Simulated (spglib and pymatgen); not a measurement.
# NbW in Cmmm

```cif
data_Nb2W2
_chemical_formula_sum 'Nb2 W2'
_space_group_name_H-M_alt 'Cmmm'
_space_group_IT_number 65
_space_group_name_Hall '-C 2 2'
_cell_length_a 3.23486
_cell_length_b 4.54725
_cell_length_c 4.59849
_cell_angle_alpha 90.000
_cell_angle_beta 90.000
_cell_angle_gamma 90.000
loop_
_space_group_symop_operation_xyz
  'x, y, z'
  '-x, -y, -z'
  '-x, -y, z'
  'x, y, -z'
  'x, -y, -z'
  '-x, y, z'
  '-x, y, -z'
  'x, -y, z'
  'x+1/2, y+1/2, z'
  '-x+1/2, -y+1/2, -z'
  '-x+1/2, -y+1/2, z'
  'x+1/2, y+1/2, -z'
  'x+1/2, -y+1/2, -z'
  '-x+1/2, y+1/2, z'
  '-x+1/2, y+1/2, -z'
  'x+1/2, -y+1/2, z'
loop_
_atom_site_label
_atom_site_type_symbol
_atom_site_symmetry_multiplicity
_atom_site_Wyckoff_symbol
_atom_site_fract_x
_atom_site_fract_y
_atom_site_fract_z
_atom_site_occupancy
Nb1 Nb 2 a 0.00000 0.00000 0.00000 1
W1 W 2 c 0.00000 0.50000 0.50000 1
```

Problem. Describe the stacking of atomic layers parallel to (011) and the surface mesh of an ideal cut.

Solution. Surface mesh 3.235 Å × 6.467 Å, angle 90.0°, area 20.92 Å². The stacking repeats (up to a lateral shift) every 1.617 Å. Layers (atoms within 0.1 Å grouped), per mesh:

```json
[
 {"layer": "1", "height (Å)": "0.00", "atoms": "Nb W", "gap to next (Å)": "1.62"}
]
```

The structure is the DFT-relaxed one (GGA, GGA+U or r2SCAN) of Materials Project entry mp-1220316. Analysis: spglib and pymatgen, 0.01 Å.
